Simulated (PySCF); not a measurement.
Gas-phase reaction: GaCl + 2 HCl → GaH₂Cl + Cl₂

Energies from PySCF, thermal terms from the rigid-rotor harmonic-oscillator model, ideal gas at 1 bar. † marks an energy on the PBE0/def2-TZVP geometry and frequencies. MP2 and CCSD(T) freeze the core. All species are closed-shell singlets. B3LYP is the form with VWN-RPA correlation. Ga: all electrons, no relativistic terms. GaH₂Cl: computed as isolated molecules; such fragments, hydroxides, amides, oligomers or adducts are transient or little studied in the gas. MP2 isn't extrapolated to the basis-set limit. CCSD(T) isn't extrapolated to the basis-set limit.

| level | ΔH°(298 K), kJ |
|---|---|
| B3LYP/def2-TZVP† | 194 |
| BLYP/def2-TZVP† | ___ |
| CCSD(T)/def2-SVP† | ___ |
| CCSD(T)/def2-TZVPP† | ___ |
| HF/def2-TZVP† | 196 |
| MP2/def2-SVP† | ___ |
| MP2/def2-TZVPP† | 181 |
| PBE/def2-TZVP† | 175 |
| ωB97X-V/def2-TZVP† | 165 |

Question: Complete the blanks.

Answer: 
- BLYP/def2-TZVP†, ΔH°(298 K), kJ: 199
- CCSD(T)/def2-SVP†, ΔH°(298 K), kJ: 197
- CCSD(T)/def2-TZVPP†, ΔH°(298 K), kJ: 183
- MP2/def2-SVP†, ΔH°(298 K), kJ: 193
